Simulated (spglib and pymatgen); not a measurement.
Film: TbCuNi4, P-6m2 (No. 187), a = b = 4.8721 Å, c = 3.9188 Å, α = β = 90.00°, γ = 120.00°.

Substrate: GaAs, F-43m (No. 216), a = b = c = 5.7502 Å, α = β = γ = 90.00°; face (110).

Question: How well do low-index faces of TbCuNi4 match GaAs (110)? Give a small common cell within about 3 % in length and 1 % in angle.

Answer: One answer among several that fit: lattice matching after Zur and McGill, cells up to 250 Å², about 3 % in length and 1 % in angle, strain as put on the film; geometry alone, chemistry at the interface ignored.

```json
[
 {"film face": "(001)", "film meshes": "none", "substrate meshes": "–", "area (Å²)": "–", "side 1 (Å)": "–", "side 2 (Å)": "–", "angle (°)": "–", "strain 1 (%)": "–", "strain 2 (%)": "–"},
 {"film face": "(100)", "film meshes": "none", "substrate meshes": "–", "area (Å²)": "–", "side 1 (Å)": "–", "side 2 (Å)": "–", "angle (°)": "–", "strain 1 (%)": "–", "strain 2 (%)": "–"},
 {"film face": "(110)", "film meshes": "none", "substrate meshes": "–", "area (Å²)": "–", "side 1 (Å)": "–", "side 2 (Å)": "–", "angle (°)": "–", "strain 1 (%)": "–", "strain 2 (%)": "–"},
 {"film face": "(101)", "film meshes": "5", "substrate meshes": "6", "area (Å²)": "140.3", "side 1 (Å)": "11.50", "side 2 (Å)": "13.49", "angle (°)": "64.8", "strain 1 (%)": "-0.1", "strain 2 (%)": "+0.1"}
]
```

GaAs: The structure is the DFT-relaxed one (GGA, GGA+U or r2SCAN) of Materials Project entry mp-2534.

The structure is the DFT-relaxed one (GGA, GGA+U or r2SCAN) of Materials Project entry mp-1217589. By spglib and pymatgen, symprec 0.01 Å.
